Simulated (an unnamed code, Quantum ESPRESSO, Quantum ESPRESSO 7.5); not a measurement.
## Ballistic transmission: N₂ in line between two B chains

Wanted: the transmission near the Fermi level and the conductance of this junction: N₂ in line between two B chains.

Calculated with Quantum ESPRESSO 7.5; plane-wave DFT, PBE, GBRV ultrasoft pseudopotentials (cross-check by the unnamed code with PAW datasets).

### Step 1. Starting point

The cell holds 14 atoms: 12 B and 2 N. Its edges and angles: a = 7.500 Å, b = 7.500 Å, c = 20.880 Å, α = 90.0°, β = 90.0°, γ = 90.0°. Regions: left lead, 6 atoms (6 B); channel, 2 atoms (2 N); right lead, 6 atoms (6 B). Vacuum lies along a and b. The structure is stacked along c, and the current runs across the ab planes.

### Step 2. Self-consistent run

One periodic cell holds a stretch of lead, the junction and more lead; the atoms stay as built.

scf.in reads:

```
&control
  prefix = 'scf'
  outdir = './out'
  pseudo_dir = './pseudo'
  calculation = 'scf'
  tprnfor = .true.
/
&system
  ibrav = 0
  nat = 14
  ntyp = 2
  ecutwfc = 34
  ecutrho = 170
  occupations = 'smearing'
  smearing = 'mv'
  degauss = 0.01
/
&electrons
  conv_thr = 1e-07
  mixing_beta = 0.25
  electron_maxstep = 120
  mixing_mode = 'local-TF'
/
ATOMIC_SPECIES
  B   10.8100  b_pbe_v1.4.uspp.F.UPF
  N   14.0070  n_pbe_v1.2.uspp.F.UPF
CELL_PARAMETERS angstrom
  7.50000000000000 0.00000000000000 0.00000000000000
  0.00000000000000 7.50000000000000 0.00000000000000
  0.00000000000000 0.00000000000000 20.88000000000000
ATOMIC_POSITIONS crystal
  B   0.500000000000 0.500000000000 0.000000000000
  B   0.500000000000 0.500000000000 0.074233716475
  B   0.500000000000 0.500000000000 0.148467432950
  B   0.500000000000 0.500000000000 0.222701149425
  B   0.500000000000 0.500000000000 0.296934865900
  B   0.500000000000 0.500000000000 0.371168582375
  N   0.500000000000 0.500000000000 0.435584291188
  N   0.500000000000 0.500000000000 0.490181992337
  B   0.500000000000 0.500000000000 0.554597701149
  B   0.500000000000 0.500000000000 0.628831417625
  B   0.500000000000 0.500000000000 0.703065134100
  B   0.500000000000 0.500000000000 0.777298850575
  B   0.500000000000 0.500000000000 0.851532567050
  B   0.500000000000 0.500000000000 0.925766283525
K_POINTS automatic
  1 1 3 0 0 0
```

On the command line:

```sh
> OMP_NUM_THREADS=1 mpirun -n 2 pw.x -nk 1 -in scf.in > scf.out
```

The log of the run:

```text
Program PWSCF v.7.5 starts
[citation notice left out]

     Parallel version (MPI & OpenMP), running on       2 processor cores
     Number of MPI processes:                 2
     Threads/MPI process:                     1

     MPI processes distributed on     1 nodes
[...]
Current dimensions of program PWSCF are:
     Max number of different atomic species (ntypx) = 10
     Max number of k-points (npk) =  40000
     Max angular momentum in pseudopotentials (lmaxx) =  4
     Message from routine setup:
     using ibrav=0 with symmetry is DISCOURAGED, use correct ibrav instead

     R & G space division:  proc/nbgrp/npool/nimage =       2
     Subspace diagonalization in iterative solution of the eigenvalue problem:
     a serial algorithm will be used

     Parallelization info
     --------------------
     sticks:   dense  smooth     PW     G-vecs:    dense   smooth      PW
     Min        1354    1088    276               148230   106126   13626
     Max        1355    1089    277               148241   106133   13631
     Sum        2709    2177    553               296471   212259   27257

     Using Slab Decomposition

     bravais-lattice index     =            0
     lattice parameter (alat)  =      14.1729  a.u.
     unit-cell volume          =    7925.9189 (a.u.)^3
     number of atoms/cell      =           14
     number of atomic types    =            2
     number of electrons       =        46.00
     number of Kohn-Sham states=           28
     kinetic-energy cutoff     =      34.0000  Ry
     charge density cutoff     =     170.0000  Ry
     scf convergence threshold =      1.0E-07
     mixing beta               =       0.2500
     number of iterations used =            8  local-TF  mixing
     Exchange-correlation= SLA  PW   PBE  PBE
                           (   1   4   3   4   0   0   0)

     celldm(1)=  14.172946  celldm(2)=   0.000000  celldm(3)=   0.000000
     celldm(4)=   0.000000  celldm(5)=   0.000000  celldm(6)=   0.000000

     crystal axes: (cart. coord. in units of alat)
               a(1) = (   1.000000   0.000000   0.000000 )
               a(2) = (   0.000000   1.000000   0.000000 )
               a(3) = (   0.000000   0.000000   2.784000 )

     reciprocal axes: (cart. coord. in units 2 pi/alat)
               b(1) = (  1.000000  0.000000  0.000000 )
               b(2) = (  0.000000  1.000000  0.000000 )
               b(3) = (  0.000000  0.000000  0.359195 )

     PseudoPot. # 1 for B  read from file:
     ./pseudo/b_pbe_v1.4.uspp.F.UPF
     Pseudo is Ultrasoft + core correction, Zval =  3.0
     Generated by new atomic code, or converted to UPF format
     Using radial grid of  781 points,  4 beta functions with:
                l(1) =   0
                l(2) =   0
                l(3) =   1
                l(4) =   1
     Q(r) pseudized with  8 coefficients,  rinner =    1.100   1.100   1.100

     PseudoPot. # 2 for N  read from file:
     ./pseudo/n_pbe_v1.2.uspp.F.UPF
     Pseudo is Ultrasoft + core correction, Zval =  5.0
     Generated by new atomic code, or converted to UPF format
     Using radial grid of  729 points,  4 beta functions with:
                l(1) =   0
                l(2) =   0
                l(3) =   1
                l(4) =   1
     Q(r) pseudized with  8 coefficients,  rinner =    0.900   0.900   0.900

     atomic species   valence    mass     pseudopotential
     B                 3.00    10.81000     B ( 1.00)
     N                 5.00    14.00700     N ( 1.00)

      8 Sym. Ops. (no inversion) found

   Cartesian axes

     site n.     atom                  positions (alat units)
         1        B      tau(   1) = (   0.5000000   0.5000000   0.0000000  )
         2        B      tau(   2) = (   0.5000000   0.5000000   0.2066667  )
         3        B      tau(   3) = (   0.5000000   0.5000000   0.4133333  )
         4        B      tau(   4) = (   0.5000000   0.5000000   0.6200000  )
         5        B      tau(   5) = (   0.5000000   0.5000000   0.8266667  )
         6        B      tau(   6) = (   0.5000000   0.5000000   1.0333333  )
         7        N      tau(   7) = (   0.5000000   0.5000000   1.2126667  )
         8        N      tau(   8) = (   0.5000000   0.5000000   1.3646667  )
         9        B      tau(   9) = (   0.5000000   0.5000000   1.5440000  )
        10        B      tau(  10) = (   0.5000000   0.5000000   1.7506667  )
        11        B      tau(  11) = (   0.5000000   0.5000000   1.9573333  )
        12        B      tau(  12) = (   0.5000000   0.5000000   2.1640000  )
        13        B      tau(  13) = (   0.5000000   0.5000000   2.3706667  )
        14        B      tau(  14) = (   0.5000000   0.5000000   2.5773333  )

     number of k points=     2  Marzari-Vanderbilt smearing, width (Ry)=  0.0100
                       cart. coord. in units 2pi/alat
        k(    1) = (   0.0000000   0.0000000   0.0000000), wk =   0.6666667
        k(    2) = (   0.0000000   0.0000000   0.1197318), wk =   1.3333333

     Dense  grid:   296471 G-vectors     FFT dimensions: (  60,  60, 180)

     Smooth grid:   212259 G-vectors     FFT dimensions: (  54,  54, 150)

     Estimated max dynamical RAM per process >     303.66 MB

     Estimated total dynamical RAM >     607.32 MB

     Initial potential from superposition of free atoms

     starting charge      45.9966, renormalised to      46.0000

     negative rho (up, down):  4.569E-05 0.000E+00
     Starting wfcs are   56 randomized atomic wfcs

     total cpu time spent up to now is        1.4 secs

     per-process dynamical memory:   125.2 Mb

     Self-consistent Calculation

     iteration #  1     ecut=    34.00 Ry     beta= 0.25
     Davidson diagonalization with overlap
     ethr =  1.00E-02,  avg # of iterations =  2.0

     negative rho (up, down):  6.018E-08 0.000E+00

     total cpu time spent up to now is        3.9 secs

     total energy              =    -116.08653224 Ry
     estimated scf accuracy    <       1.79293421 Ry

     iteration #  2     ecut=    34.00 Ry     beta= 0.25
[...]
total energy              =    -115.47961716 Ry
     estimated scf accuracy    <       1.29215874 Ry

     iteration #  3     ecut=    34.00 Ry     beta= 0.25
[...]
total energy              =    -115.61891976 Ry
     estimated scf accuracy    <       0.12109627 Ry

     iteration #  4     ecut=    34.00 Ry     beta= 0.25
[...]
total energy              =    -115.59970916 Ry
     estimated scf accuracy    <       0.08578706 Ry

     iteration #  5     ecut=    34.00 Ry     beta= 0.25
[...]
total energy              =    -115.59121917 Ry
     estimated scf accuracy    <       0.03853109 Ry

     iteration #  6     ecut=    34.00 Ry     beta= 0.25
[...]
total energy              =    -115.58804117 Ry
     estimated scf accuracy    <       0.01839574 Ry

     iteration #  7     ecut=    34.00 Ry     beta= 0.25
[...]
total energy              =    -115.58941205 Ry
     estimated scf accuracy    <       0.00811821 Ry

     iteration #  8     ecut=    34.00 Ry     beta= 0.25
[...]
negative rho (up, down):  2.877E-04 0.000E+00

[...]
total energy              =    -115.58998701 Ry
     estimated scf accuracy    <       0.00442079 Ry

     iteration #  9     ecut=    34.00 Ry     beta= 0.25
[...]
negative rho (up, down):  8.743E-04 0.000E+00

[...]
total energy              =    -115.59060889 Ry
     estimated scf accuracy    <       0.00312713 Ry

     iteration # 10     ecut=    34.00 Ry     beta= 0.25
[...]
negative rho (up, down):  2.142E-03 0.000E+00

[...]
total energy              =    -115.59089379 Ry
     estimated scf accuracy    <       0.00072287 Ry

     iteration # 11     ecut=    34.00 Ry     beta= 0.25
[...]
negative rho (up, down):  2.016E-03 0.000E+00

[...]
total energy              =    -115.59099422 Ry
     estimated scf accuracy    <       0.00013128 Ry

     iteration # 12     ecut=    34.00 Ry     beta= 0.25
[...]
negative rho (up, down):  1.217E-03 0.000E+00

[...]
total energy              =    -115.59100373 Ry
     estimated scf accuracy    <       0.00011923 Ry

     iteration # 13     ecut=    34.00 Ry     beta= 0.25
[...]
negative rho (up, down):  9.203E-04 0.000E+00

[...]
total energy              =    -115.59102832 Ry
     estimated scf accuracy    <       0.00001236 Ry

     iteration # 14     ecut=    34.00 Ry     beta= 0.25
[...]
negative rho (up, down):  5.390E-04 0.000E+00

[...]
total energy              =    -115.59102530 Ry
     estimated scf accuracy    <       0.00001737 Ry

     iteration # 15     ecut=    34.00 Ry     beta= 0.25
[...]
negative rho (up, down):  4.454E-04 0.000E+00

[...]
total energy              =    -115.59102713 Ry
     estimated scf accuracy    <       0.00000483 Ry

     iteration # 16     ecut=    34.00 Ry     beta= 0.25
[...]
negative rho (up, down):  4.570E-04 0.000E+00

[...]
total energy              =    -115.59102814 Ry
     estimated scf accuracy    <       0.00000242 Ry

     iteration # 17     ecut=    34.00 Ry     beta= 0.25
[...]
negative rho (up, down):  3.640E-04 0.000E+00

[...]
total energy              =    -115.59102764 Ry
     estimated scf accuracy    <       0.00000156 Ry

     iteration # 18     ecut=    34.00 Ry     beta= 0.25
[...]
negative rho (up, down):  2.936E-04 0.000E+00

[...]
total energy              =    -115.59102751 Ry
     estimated scf accuracy    <       0.00000028 Ry

     iteration # 19     ecut=    34.00 Ry     beta= 0.25
[...]
negative rho (up, down):  2.043E-04 0.000E+00

[...]
total energy              =    -115.59102796 Ry
     estimated scf accuracy    <       0.00000018 Ry

     iteration # 20     ecut=    34.00 Ry     beta= 0.25
[...]
negative rho (up, down):  1.916E-04 0.000E+00

[...]
total energy              =    -115.59102804 Ry
     estimated scf accuracy    <       0.00000058 Ry

     iteration # 21     ecut=    34.00 Ry     beta= 0.25
[...]
negative rho (up, down):  1.886E-04 0.000E+00

[...]
total energy              =    -115.59102805 Ry
     estimated scf accuracy    <       0.00000014 Ry

     iteration # 22     ecut=    34.00 Ry     beta= 0.25
[...]
negative rho (up, down):  1.508E-04 0.000E+00

[...]
End of self-consistent calculation

          k = 0.0000 0.0000 0.0000 ( 26489 PWs)   bands (ev):

   -27.4439 -18.3459 -15.7009 -12.3127 -12.1673 -11.8753 -11.5015 -11.5015
   -11.4857 -10.8918 -10.2781  -9.5529  -8.8481  -8.0867  -7.4354  -6.9697
    -5.7638  -5.7638  -5.1152  -5.1152  -4.5939  -4.5939  -4.4590  -4.4590
    -3.2376  -3.2376  -2.9578  -2.9578

          k = 0.0000 0.0000 0.1197 ( 26561 PWs)   bands (ev):

   -27.4440 -18.3460 -15.7011 -12.3167 -12.1553 -11.8933 -11.5016 -11.5016
   -11.4657 -10.9126 -10.2568  -9.5725  -8.8325  -8.0969  -7.4299  -6.9716
    -5.7658  -5.7658  -5.0569  -5.0569  -4.8186  -4.8186  -4.1433  -4.1433
    -3.6500  -3.6500  -2.4856  -2.4856

     the Fermi energy is    -4.1818 ev

!    total energy              =    -115.59102829 Ry
     estimated scf accuracy    <       0.00000001 Ry
     smearing contrib. (-TS)   =      -0.00268814 Ry
     internal energy E=F+TS    =    -115.58834015 Ry

     The total energy is F=E-TS. E is the sum of the following terms:
     one-electron contribution =    -213.53933421 Ry
     hartree contribution      =     112.50248224 Ry
     xc contribution           =     -44.28183856 Ry
     ewald contribution        =      29.73035038 Ry

     convergence has been achieved in  22 iterations

     negative rho (up, down):  1.508E-04 0.000E+00

     Forces acting on atoms (cartesian axes, Ry/au):

     atom    1 type  1   force =     0.00000000    0.00000000   -0.00269059
     atom    2 type  1   force =     0.00000000    0.00000000   -0.00008141
     atom    3 type  1   force =     0.00000000    0.00000000    0.00850921
     atom    4 type  1   force =     0.00000000    0.00000000    0.00122745
     atom    5 type  1   force =     0.00000000    0.00000000   -0.00332728
     atom    6 type  1   force =     0.00000000    0.00000000    0.08106097
     atom    7 type  2   force =     0.00000000    0.00000000   -0.38954227
     atom    8 type  2   force =     0.00000000    0.00000000    0.38952251
     atom    9 type  1   force =     0.00000000    0.00000000   -0.08162344
     atom   10 type  1   force =     0.00000000    0.00000000    0.00353861
     atom   11 type  1   force =     0.00000000    0.00000000   -0.00108918
     atom   12 type  1   force =     0.00000000    0.00000000   -0.00861077
     atom   13 type  1   force =     0.00000000    0.00000000    0.00041816
     atom   14 type  1   force =     0.00000000    0.00000000    0.00268802

     Total force =     0.562931     Total SCF correction =     0.000091

[...]
=------------------------------------------------------------------------------=
   JOB DONE.
=------------------------------------------------------------------------------=
```

Wall time 48 s (2 MPI ranks of Arm Neoverse V2, shared host); peak memory 0.6 GiB.

This step gave:

| Item | Value |
| --- | --- |
| free energy | -1572.6961 eV |
| Fermi energy | -4.182 eV |

The program's own clock; routines nest. Time by routine:

```csv
routine,wall time (s),calls
PWSCF,47.69,1
electrons,45.6,1
c_bands,21.27,22
cegterg,20.7,44
h_psi,17,142
fftw,15.72,7188
vloc_psi,13.94,142
mix_rho,11.19,22
sum_band,7.49,22
ffts,6.87,2210
newd,3.57,23
calbec,2.25,194
v_of_rho,2.16,23
h_psi:calbec,1.53,142
```

The run needed 22 iterations to bring the estimated error under 1e-07 Ry; the largest force on any atom, held or free, is 10.02 eV/Å.

[end of part 1 of 4]

[Logs are printed without paths, hosts, clocks, repeated set-up lines and the standing remarks that a program may print on its own settings, such as how far it seeks lower states.]

[Hosts, paths, dates, database ids (printed as entryN), source tags and the programs' standing remarks are cut or masked in the printed files.]

[Maps of the electrostatic potential energy from the unnamed code leave out the sawtooth potential of an applied field or a dipole correction, so their vacuum need not be flat; planar profiles and work functions include it.]
